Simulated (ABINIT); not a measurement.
## A GW chain in ABINIT: LiHF2 (C2/m)

How does a plane-wave GW calculation on LiHF2 (C2/m) run from the first input to the gap?

Program: ABINIT 10.8.3. Level of theory: PBEsol and many-body steps on it, plane waves. Results are calculated unless marked as measured.

## 1. The starting structure

Symmetry: C2/m, No. 12, monoclinic system. Conventional cell: a = 5.095 Å, b = 3.070 Å, c = 4.903 Å, α = 90.00°, β = 121.02°, γ = 90.00°. Li has 6 F at 2.00 to 2.04 Å nearest. Nearest to H lie 2 F at 1.14 Å. Nearest to F lie 1 H at 1.14 Å and 3 Li at 2.00 to 2.04 Å. Farther neighbours and most contacts between anions are not listed.

The cell and positions are those that the Materials Project relaxed with its own functionals (PBE, PBE+U or r2SCAN), kept fixed.

## 2. Ground state

This step: ABINIT 10.8.3; DFT, PBEsol, plane waves, norm-conserving pseudopotentials.

The ground-state density comes first.

Input file run.abi:

```
acell 3*1.0 Angstrom
rprim 
  2.547496000000 -1.534899000000 0.000000000000
  2.547496000000 1.534899000000 0.000000000000
  -2.526944000000 -0.000000000000 4.201520000000
ntypat 3
znucl 3 1 9
natom 4
typat 1 2 3 3
xred 
  0.000000000000 0.000000000000 0.000000000000
  0.000000000000 0.000000000000 0.500000000000
  0.209803000000 0.209803000000 0.750702000000
  0.790197000000 0.790197000000 0.249298000000
pp_dirpath "pseudos"
pseudos "Li.upf, H.upf, F.upf"
ecut 36
ngkpt 8 8 6
nshiftk 1
shiftk 0 0 0
kptopt 1
chksymbreak 0
nband 15
occopt 1
tolvrs 1e-10
nstep 60
prtwf 0
optforces 0
optstress 0
indata_prefix "in"
outdata_prefix "out"
tmpdata_prefix "tmp"
```

Command:

```
> OMP_NUM_THREADS=1 mpirun -n 4 abinit run.abi > log
```

Numbers of over 12 decimals in the logs are rounded to 6 here.

Log:

```text
.Version 10.8.3 of ABINIT. v10.8.2 released Aug 2026.

 Symmetries : space group C2/m (# 12); Bravais mC (1-face-center monocl.)
================================================================================
 Values of the parameters that define the memory need of the present run
     intxc =       0    ionmov =       0      iscf =       7    lmnmax =       5
     lnmax =       5     mgfft =      54  mpssoang =       3    mqgrid =    3001
     natom =       4  nloc_mem =       1    nspden =       1   nspinor =       1
    nsppol =       1      nsym =       4    n1xccc =    2501    ntypat =       3
    occopt =       1   xclevel =       2
-    mband =          15        mffmem =           1         mkmem =          29
       mpw =        2308          nfft =       55296          nkpt =         114
================================================================================
  Rough estimation (10% accuracy) of disk space for files :
================================================================================

--------------------------------------------------------------------------------
------------- Echo of variables that govern the present computation ------------
--------------------------------------------------------------------------------
 -outvars: echo values of preprocessed input variables --------
            acell      1.8897261259E+00  1.8897261259E+00  1.8897261259E+00 Bohr

      chksymbreak           0
             ecut      3.60000000E+01 Hartree
-          fftalg         312

              ixc     -116133
              kpt      0.00000000E+00  0.00000000E+00  0.00000000E+00
                       1.25000000E-01  0.00000000E+00  0.00000000E+00
                       2.50000000E-01  0.00000000E+00  0.00000000E+00
                       3.75000000E-01  0.00000000E+00  0.00000000E+00
                       5.00000000E-01  0.00000000E+00  0.00000000E+00
                       1.25000000E-01  1.25000000E-01  0.00000000E+00
                       2.50000000E-01  1.25000000E-01  0.00000000E+00
                       3.75000000E-01  1.25000000E-01  0.00000000E+00
                       5.00000000E-01  1.25000000E-01  0.00000000E+00
   [... 39 further rows ...]
                      -3.75000000E-01  5.00000000E-01  1.66666667E-01
                      -2.50000000E-01  5.00000000E-01  1.66666667E-01
                       outvar_i_n : Printing only first  50 k-points.
         kptrlatt        8    0    0      0    8    0      0    0    6
          kptrlen      4.49628416E+01
P           mkmem          29
            natom           4
            nband          15
            ngfft          32      32      54
             nkpt         114
            nstep          60
             nsym           4
           ntypat           3
              occ      2.000000  2.000000  2.000000  2.000000  2.000000  2.000000
                       2.000000  2.000000  2.000000  0.000000  0.000000  0.000000
[...]
optforces           0
        optstress           0
            prtwf           0
            rprim      2.5474960000E+00 -1.5348990000E+00  0.0000000000E+00
[...]
spgroup          12

           tolvrs      1.00000000E-10

             xred      0.0000000000E+00  0.0000000000E+00  0.0000000000E+00
[...]
znucl        3.00000    1.00000    9.00000

================================================================================

 chkinp: Checking input parameters for consistency.

================================================================================
== DATASET  1 ==================================================================
-   mpi_nproc: 4, omp_nthreads: 1 (-1 if OMP is not activated)

--- !DatasetInfo
iteration_state: {dtset: 1, }
dimensions: {natom: 4, nkpt: 114, mband: 15, nsppol: 1, nspinor: 1, nspden: 1, mpw: 2308, }
cutoff_energies: {ecut:  36.0, pawecutdg:  -1.0, }
electrons: {nelect:   1.80000000E+01, charge:   0.00000000E+00, occopt:   1.00000000E+00, tsmear:   1.00000000E-02, }

 Real(R)+Recip(G) space primitive vectors, cartesian coordinates (Bohr,Bohr^-1):
 R(1)=  4.8140697 -2.9005387  0.0000000  G(1)=  0.1038622 -0.1723818  0.0624664
 R(2)=  4.8140697  2.9005387  0.0000000  G(2)=  0.1038622  0.1723818  0.0624664
 R(3)= -4.7752321  0.0000000  7.9397221  G(3)=  0.0000000  0.0000000  0.1259490
 Unit cell volume ucvol=  2.2173096E+02 bohr^3
 Angles (23,13,12)=  1.16197186E+02  1.16197186E+02  6.21390048E+01 degrees

 getcut: wavevector=  0.0000  0.0000  0.0000  ngfft=  32  32  54
         ecut(hartree)=     36.000   => boxcut(ratio)=   2.10945

--- Pseudopotential description ------------------------------------------------
- Li Generated using ONCVPSP code by D. R. Hamann
-  3.00000   3.00000  180301                  znucl, zion, pspdat
12 -116133 1 -1 1944                          pspcod,pspxc,lmax,lloc,mmax
     nproj     2     2     0
  pspatm : epsatm=    2.60875052
         --- l  ekb(1:nproj) -->
[...]
pspatm: atomic psp has been read  and splines computed

- H Generated using ONCVPSP code by D. R. Hamann
-  1.00000   1.00000  180301                  znucl, zion, pspdat
12 -116133 1 -1 1180                          pspcod,pspxc,lmax,lloc,mmax
     nproj     2     1     0
  pspatm : epsatm=    0.35585368
         --- l  ekb(1:nproj) -->
[...]
1   -0.494138
 pspatm: atomic psp has been read  and splines computed

- F Generated using ONCVPSP code by D. R. Hamann
-  9.00000   7.00000  180301                  znucl, zion, pspdat
12 -116133 2 -1 832                           pspcod,pspxc,lmax,lloc,mmax
     nproj     2     2     1
  pspatm : epsatm=    4.89824381
         --- l  ekb(1:nproj) -->
[...]
2   -2.394754
 pspatm: atomic psp has been read  and splines computed

   2.29699653E+02                                ecore*ucvol(ha*bohr**3)
--------------------------------------------------------------------------------

_setup2: Arith. and geom. avg. npw (full set) are    2287.674    2287.660

================================================================================

--- !BeginCycle
iteration_state: {dtset: 1, }
solver: {iscf: 7, nstep: 60, nline: 4, wfoptalg: 0, }
tolerances: {tolvrs: 1.00E-10, }

     iter   Etot(hartree)      deltaE(h)  residm     vres2
 ETOT  1  -56.940342697907    -5.694E+01 7.718E-02 1.915E+02
 ETOT  2  -56.975742208849    -3.540E-02 2.588E-02 1.155E+02
 ETOT  3  -57.019963647304    -4.422E-02 3.500E-03 2.977E+00
 ETOT  4  -57.020605962096    -6.423E-04 9.599E-04 1.286E-01
 ETOT  5  -57.020611170242    -5.208E-06 1.125E-04 6.626E-03
 ETOT  6  -57.020611460289    -2.900E-07 2.089E-04 2.325E-04
 ETOT  7  -57.020611475963    -1.567E-08 2.552E-05 6.574E-06
 ETOT  8  -57.020611476808    -8.453E-10 4.575E-05 1.192E-07
 ETOT  9  -57.020611476811    -3.467E-12 5.097E-06 4.513E-09
 ETOT 10  -57.020611476812    -8.384E-13 9.322E-06 4.072E-11

 At SCF step   10       vres2   =  4.07E-11 < tolvrs=  1.00E-10 =>converged.

--- !ResultsGS
iteration_state: {dtset: 1, }
comment   : Summary of ground state results
lattice_vectors:
- [  4.8140697,  -2.9005387,   0.0000000, ]
- [  4.8140697,   2.9005387,   0.0000000, ]
- [ -4.7752321,  -0.0000000,   7.9397221, ]
lattice_lengths: [   5.62036,    5.62036,    9.26510, ]
lattice_angles: [116.197, 116.197,  62.139, ] # degrees, (23, 13, 12)
lattice_volume:   2.2173096E+02
convergence: {deltae: -8.384E-13, res2:  4.072E-11, residm:  9.322E-06, diffor:  0.000E+00, }
etotal    :  -5.70206115E+01
entropy   :   0.00000000E+00
fermie    :  -9.54477673E-02
cartesian_stress_tensor: null
pressure_GPa: null
xred      :
- [  0.0000E+00,   0.0000E+00,   0.0000E+00, Li]
- [ -1.8873E-18,  -1.8873E-18,   5.0000E-01,  H]
- [  2.0980E-01,   2.0980E-01,   7.5070E-01,  F]
- [  7.9020E-01,   7.9020E-01,   2.4930E-01,  F]
cartesian_forces: null
force_length_stats: {min: null, max: null, mean: null, }

 Integrated electronic density in atomic spheres:
 ------------------------------------------------
 Atom  Sphere_radius  Integrated_density
[...]
4        2.00000          7.13882862
================================================================================

 ----iterations are completed or convergence reached----

 Mean square residual over all n,k,spin=   58.081E-10; max=  93.220E-07
 reduced coordinates (array xred) for    4 atoms
       0.000000000000      0.000000000000      0.000000000000
      -0.000000000000     -0.000000000000      0.500000000000
       0.209803000000      0.209803000000      0.750702000000
       0.790197000000      0.790197000000      0.249298000000
 rms dE/dt=  0.0000E+00; max dE/dt=  0.0000E+00; dE/dt below (all hartree)
    1       0.000000000000      0.000000000000      0.000000000000
    2       0.000000000000      0.000000000000      0.000000000000
    3       0.000000000000      0.000000000000      0.000000000000
    4       0.000000000000      0.000000000000      0.000000000000

 cartesian coordinates (angstrom) at end:
    1      0.000000     0.000000     0.000000
    2     -1.263472    -0.000000     2.100760
    3     -0.828037    -0.000000     3.154089
    4      3.396085     0.000000     1.047431
 length scales=  1.889726125908  1.889726125908  1.889726125908 bohr
              =  1.000000000000  1.000000000000  1.000000000000 angstroms
 prteigrs : about to open file out_EIG
 Fermi (or HOMO) energy (hartree) =  -0.09545   Average Vxc (hartree)=  -0.34672
 Eigenvalues (hartree) for nkpt= 114  k points:
 kpt#   1, nband= 15, wtk=  0.00260, kpt=  0.0000  0.0000  0.0000 (reduced coord)
  -1.56146   -0.85973   -0.80305   -0.29430   -0.10859   -0.10728   -0.10442   -0.10324
  -0.10010    0.21342    0.37287    0.55164    0.60248    0.60363    0.63679
 prteigrs : prtvol=0 or 1, do not print more k-points.

--- !EnergyTerms
iteration_state     : {dtset: 1, }
comment             : Components of total free energy in Hartree
kinetic             :  3.81129825162862E+01
hartree             :  1.73052788317714E+01
xc                  : -1.28922123458205E+01
Ewald energy        : -3.45370259623522E+01
psp_core            :  1.03593854325274E+00
local_psp           : -5.61734467060159E+01
non_local_psp       : -9.87212635393408E+00
total_energy        : -5.70206114768123E+01
total_energy_eV     : -1.55160988287756E+03
band_energy         : -8.27201961937264E+00

== END DATASET(S) ==============================================================
================================================================================

 -outvars: echo values of variables after computation  --------
           etotal     -5.7020611477E+01
            nband          15
             nkpt         114
          spgroup          12
 [... the other variables as echoed above ...]

 Calculation completed.
```

Run time: 30 s. Hardware: 4 MPI ranks of Arm Neoverse V1, shared host; peak memory 0.33 GiB.

This step gave:

- total energy: -1551.6099 eV
- gap: 8.405 eV
- k of the valence top: 0.125, 0.125, 0.3333
- k of the conduction bottom: 0, 0, 0
- least direct gap: 8.531 eV

The gap is indirect, with the least direct gap 0.13 eV higher.

(Part 1 of 3 ends here.)

[Paths, hosts, dates, memory and timing lines, banners, echoed tables and standing remarks are left out of the program output.]

[Logs are printed without paths, hosts, clocks, repeated set-up lines and the standing remarks that a program may print on its own settings, such as how far it seeks lower states.]

[Runs of the session that timed out or met a known fault of the program may be left out.]

[Hosts, paths, dates, database ids (printed as entryN), source tags and the programs' standing remarks are cut or masked in the printed files.]

[G0W0 gaps are taken among the corrected bands and points alone; a level outside them can change the order at an edge.]

[Where the unnamed code stands beside ABINIT at settings called matched, ABINIT's density can come from a denser mesh and the files from another edition; pairs whose starting gaps differed by over 0.03 eV were left out, so agreement reads better than it is.]
